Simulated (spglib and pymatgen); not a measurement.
# DyCuPb in P6₃mc

Space group P6₃mc (No. 186); a = b = 4.5680 Å, c = 7.3720 Å, α = β = 90.00°, γ = 120.00°

```
atom  site  symmetry       x       y       z
----  ----  --------  ------  ------  ------
Dy      2a       3m.  0.0000  0.0000  0.4945
Cu      2b       3m.  0.6667  0.3333  0.3245
Pb      2b       3m.  0.3333  0.6667  0.2241
```

Q: Decompose the zone-centre vibrations into irreducible representations and say which are IR or Raman active.

A: Point group 6mm, 6 atoms in the primitive cell, 18 modes. Γ = 3A1 + 3B1 + 3E1 + 3E2. Acoustic: A1 + E1. IR active: 2A1 + 2E1. Raman active: 2A1 + 2E1 + 3E2. Silent: 3B1. (Labels as in phonopy's character tables, standard setting.)

Q: Can this crystal be polar, piezoelectric or chiral, and how many independent tensor components has it?

A: 
```
Property                                                                                Value
------------------------  -------------------------------------------------------------------
Point group                                                                               6mm
Centre of inversion                                                                        no
Chiral (Sohncke) group                                                                     no
Spontaneous polarisation                                                allowed, components z
Dielectric tensor                                       2 independent; non-zero ε11, ε22, ε33
Piezoelectric tensor                          3 independent; non-zero d15, d24, d31, d32, d33
Elastic tensor            5 independent; non-zero C11, C12, C13, C22, C23, C33, C44, C55, C66
```

(Cartesian frame: a along x, b in the xy plane; Voigt indices.)

Coordinates from mp-22085 of the Materials Project (computed, not measured). Worked out with spglib and pymatgen to 0.01 Å.
